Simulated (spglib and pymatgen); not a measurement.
Cs3Pb4Au: orthorhombic, a = 7.5277 Å, b = 14.0549 Å, c = 6.9349 Å, α = 90.00°, β = 90.00°, γ = 90.00°.

Problem. Give the spacings of the planes (3 3 -1) and (211) and the angle between them.

Solution. d(3 3 -1) = 2.107 Å, d(211) = 3.220 Å, angle between normals 47.1°; both lie in the zone [4 -5 -3].

Problem. Give the spacings of the planes (2 -1 2) and (0 3 -1) and the angle between them.

Solution. d(2 -1 2) = 2.509 Å, d(0 3 -1) = 3.882 Å, angle between normals 123.6°; both lie in the zone [-5 2 6].

Problem. Compute d for (-1 1 2) and (1 -2 1) and their interplanar angle.

Solution. d(-1 1 2) = 3.073 Å, d(1 -2 1) = 4.128 Å, angle between normals 79.9°; both lie in the zone [531].

The structure is the DFT-relaxed one (GGA, GGA+U or r2SCAN) of Materials Project entry mp-1183951. (spglib and pymatgen; tolerance 0.01 Å.)
